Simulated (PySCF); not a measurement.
Gas-phase reaction: SnF2 + 2 SnH4 → 2 SnH3F + SnH2

Energies from PySCF, thermal terms from the rigid-rotor harmonic-oscillator model, ideal gas at 1 bar. † marks an energy on the PBE0/def2-TZVP geometry and frequencies. MP2 and CCSD(T) freeze the core. All species are closed-shell singlets. B3LYP is the form with VWN-RPA correlation. Sn: scalar-relativistic def2 core potential, no spin-orbit coupling. SnH3F, SnH2: computed as isolated molecules; such fragments, hydroxides, amides, oligomers or adducts are transient or little studied in the gas. MP2 isn't extrapolated to the basis-set limit; its ΔH°(298 K) is 131.2 kJ in def2-SVP and 146.8 kJ in def2-TZVPP. CCSD(T) isn't extrapolated to the basis-set limit; its ΔH°(298 K) is 127.0 kJ in def2-SVP and 136.6 kJ in def2-TZVPP. The harmonic model lacks anharmonicity and excited electronic states, which grow with temperature; levels with a mode under 35 cm⁻¹ are left out.

ΔH° and ΔS° at 298 K: B3LYP/def2-TZVP† 141 kJ, 20 J/K; BLYP/def2-TZVP† 147 kJ, 20 J/K; CCSD(T)/def2-TZVPP† 137 kJ, 20 J/K; HF/def2-TZVP† 111 kJ, 20 J/K; M06-2X/def2-TZVP† 118 kJ, 20 J/K; MP2/def2-TZVPP† 147 kJ, 20 J/K.

Problem. With the heat capacities included, give log10 K (1 bar) at 500, 800, 1200, 1400, 1800 K from B3LYP/def2-TZVP†, BLYP/def2-TZVP†, CCSD(T)/def2-TZVPP†, HF/def2-TZVP†, M06-2X/def2-TZVP†, MP2/def2-TZVPP†.

Solution. 
```csv
T (K),B3LYP/def2-TZVP†,BLYP/def2-TZVP†,CCSD(T)/def2-TZVPP†,HF/def2-TZVP†,M06-2X/def2-TZVP†,MP2/def2-TZVPP†
500,-13.7,-14.3,-13.2,-10.5,-11.3,-14.3
800,-8.1,-8.5,-7.8,-6.2,-6.7,-8.5
1200,-5.0,-5.3,-4.8,-3.7,-4.0,-5.3
1400,-4.1,-4.3,-4.0,-3.0,-3.3,-4.3
1800,-2.9,-3.1,-2.8,-2.1,-2.3,-3.1
```
